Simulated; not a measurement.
Input for the program: R-CCSD(T)/cc-pVDZ on C2H8BN (SMILES BN(C)C), a point of a torsion scan.

Input for the program:
```yaml
crystal:
  periodic: [false, false, false]
  atoms:
    - {symbol: B, position_ang: [-0.80632614, 1.25431245, 0.50992190]}
    - {symbol: N, position_ang: [-0.11108573, 0.15049530, 0.06584069]}
    - {symbol: C, position_ang: [1.33754825, 0.05320101, 0.15186749]}
    - {symbol: C, position_ang: [-0.72889527, -1.01483768, -0.52423996]}
    - {symbol: H, position_ang: [-1.97397834, 1.27576599, 0.41464085]}
    - {symbol: H, position_ang: [-0.21096934, 2.15044072, 0.97456811]}
    - {symbol: H, position_ang: [1.68193953, -0.89786109, -0.25320488]}
    - {symbol: H, position_ang: [1.66779794, 0.12524902, 1.18985270]}
    - {symbol: H, position_ang: [1.81201086, 0.85925979, -0.41100627]}
    - {symbol: H, position_ang: [-1.80643076, -0.87847270, -0.56087451]}
    - {symbol: H, position_ang: [-0.36145253, -1.17572103, -1.54327856]}
    - {symbol: H, position_ang: [-0.50925231, -1.91158052, 0.06475274]}
basis:
  gaussian:
    orbitals: cc-pVDZ
magnetization: {spin_polarized: false}
correlation: {method: ccsd_t, electrons: outside_noble_gas}
scf: {lower_state_search: off}
```

Give the final energy of this run.

-160.1722 hartree (reference determinant -159.5501, T1 diagnostic 0.013).

How many basis functions does it have, and what does it roughly cost on one machine?

96 functions; very roughly 7 core-seconds.
